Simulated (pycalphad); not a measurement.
CALPHAD calculation (pycalphad, COST 507 light-alloy database (1999)), 1 atm. These are 1990s assessments: newer ones move some temperatures and phases. Diffusion is slow at the low end, where real alloys seldom reach equilibrium.

**Al-0.35Mg-14.2Cu (at.%): equilibrium cooling sequence**

```
T (K)               phases above               phases below
-----  -------------------------  -------------------------
843.6                     liquid               fcc + liquid
819.1               fcc + liquid  ALCU_THETA + fcc + liquid
811.9  ALCU_THETA + fcc + liquid           ALCU_THETA + fcc
569.8           ALCU_THETA + fcc  ALCU_THETA + fcc + SPHASE
```

Changes were sought between steps of 40 K, so a narrower field can be missed.

Database names, with the compositions (at.%) that they take in these runs: ALCU_THETA: Al 67 Cu 32; SPHASE: Al 50 Mg 25 Cu 25.
